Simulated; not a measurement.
DFT, PBE, plane waves, the program's default PAW files: BeTe, long cell, atoms displaced (from the phase in space group 216, mp-252) (Be7Te7), 14 atoms. Basis and mesh were picked for this test and aren't claimed converged.

| Property | Result |
|---|---|
| cell | 4.00, 4.00, 28.03 Å; 60, 60, 60° |
| distance to the nearest atom | 2.38 to 2.45 Å |
| task | single point |
| k mesh | 6×6×1 |
| hamiltonian.xc | pbe |
| kind of files | paw |
| scf.occupations.method | fermi_dirac |
| scf.occupations.width | 0.05 eV |
| output.forces | true |
| binding of workers (--pin) | off |
| k-point pools (--kpoint-pools) | 1 |
| memory maximum (--max-ram) | 8GiB |
| accuracy | medium (default) |
| basis.precision | auto (default) |
| basis.xc_grid | 2 (default) |
| scf.eigensolver.kind | auto (default) |
| scf.mixing.algorithm | auto (default) |
| scf.mixing.preconditioner | auto (default) |
| scf.convergence.dr2_threshold | 3.17804e-07 (default) |
| scf.lower_state_search | light (default) |
| k-points after symmetry | 20 |
| bands at the start | 77 |
| electrons | 126 |
| plane waves at Γ | 6245 |
| cutoff (eV) | 420 |
| FFT grid | 27×27×192 |
| symmetry operations | 1 |

One run each. The counts of a restarted run leave out the earlier run.

All on 4 threads. Base settings, kept where nothing else is said: earlier_run = none (default) (scf.initial_density.chi_scale, scf.initial_density.normalization, checkpoint.read, checkpoint.density_extrapolation, kpoints.initial_grid not set). The settings tried:
- checkpoint.read = first.ck, earlier_run = first_atom_moved_ang=0.1 orbitals_saved=false, checkpoint.density_extrapolation = follow_atoms
- kpoints.initial_grid = auto
- checkpoint.read = first.ck, earlier_run = first_atom_moved_ang=0 orbitals_saved=false hamiltonian.xc=lda
- the base settings
- checkpoint.read = first.ck, earlier_run = first_atom_moved_ang=0.03 orbitals_saved=true, checkpoint.density_extrapolation = none
- checkpoint.read = first.ck, earlier_run = first_atom_moved_ang=0.1 orbitals_saved=false, checkpoint.density_extrapolation = none
- checkpoint.read = first.ck, earlier_run = first_atom_moved_ang=0 orbitals_saved=false kpoints.mp_grid.grid=3×3×1
- scf.initial_density.chi_scale = 0, scf.initial_density.normalization = cell
- checkpoint.read = first.ck, earlier_run = first_atom_moved_ang=0.1 orbitals_saved=false
- checkpoint.read = first.ck, earlier_run = first_atom_moved_ang=0 orbitals_saved=true scf.convergence.dr2_threshold=0.001
- scf.initial_density.chi_scale = 0.1
- checkpoint.read = first.ck, earlier_run = first_atom_moved_ang=0 orbitals_saved=false scf.convergence.dr2_threshold=0.001
- checkpoint.read = first.ck, earlier_run = first_atom_moved_ang=0.3 orbitals_saved=false
- checkpoint.read = first.ck, earlier_run = first_atom_moved_ang=0.03 orbitals_saved=false

Problem. Name the extremes by SCF iterations (all cycles of the run, searches included): fewest, most, and any that don't converge.

Solution. Fewest SCF iterations (all cycles of the run, searches included), with those close behind: checkpoint.read = first.ck, earlier_run = first_atom_moved_ang=0 orbitals_saved=true scf.convergence.dr2_threshold=0.001 (2); checkpoint.read = first.ck, earlier_run = first_atom_moved_ang=0 orbitals_saved=false scf.convergence.dr2_threshold=0.001 (3). Most among those that reach the base run's result: kpoints.initial_grid = auto (15). All converged.

```csv
setting,"SCF iterations (all cycles of the run, searches included)",applications of H to a band,end
"checkpoint.read = first.ck, earlier_run = first_atom_moved_ang=0 orbitals_saved=true scf.convergence.dr2_threshold=0.001",2,10912,converged
"checkpoint.read = first.ck, earlier_run = first_atom_moved_ang=0 orbitals_saved=false scf.convergence.dr2_threshold=0.001",3,23126,converged
the base settings,6,23517,converged
"checkpoint.read = first.ck, earlier_run = first_atom_moved_ang=0.03 orbitals_saved=false",6,28050,converged
"checkpoint.read = first.ck, earlier_run = first_atom_moved_ang=0.1 orbitals_saved=false",6,25406,converged
"checkpoint.read = first.ck, earlier_run = first_atom_moved_ang=0.1 orbitals_saved=false, checkpoint.density_extrapolation = follow_atoms",6,25406,converged
"checkpoint.read = first.ck, earlier_run = first_atom_moved_ang=0.3 orbitals_saved=false",7,26745,converged
"checkpoint.read = first.ck, earlier_run = first_atom_moved_ang=0.03 orbitals_saved=true, checkpoint.density_extrapolation = none",7,21445,converged
"checkpoint.read = first.ck, earlier_run = first_atom_moved_ang=0 orbitals_saved=false hamiltonian.xc=lda",7,27486,converged
"checkpoint.read = first.ck, earlier_run = first_atom_moved_ang=0 orbitals_saved=false kpoints.mp_grid.grid=3×3×1",7,26146,converged
scf.initial_density.chi_scale = 0.1,8,26263,converged
"scf.initial_density.chi_scale = 0, scf.initial_density.normalization = cell",8,26328,converged
"checkpoint.read = first.ck, earlier_run = first_atom_moved_ang=0.1 orbitals_saved=false, checkpoint.density_extrapolation = none",8,28751,converged
kpoints.initial_grid = auto,15,32234,converged
```

Keys are those of the program.
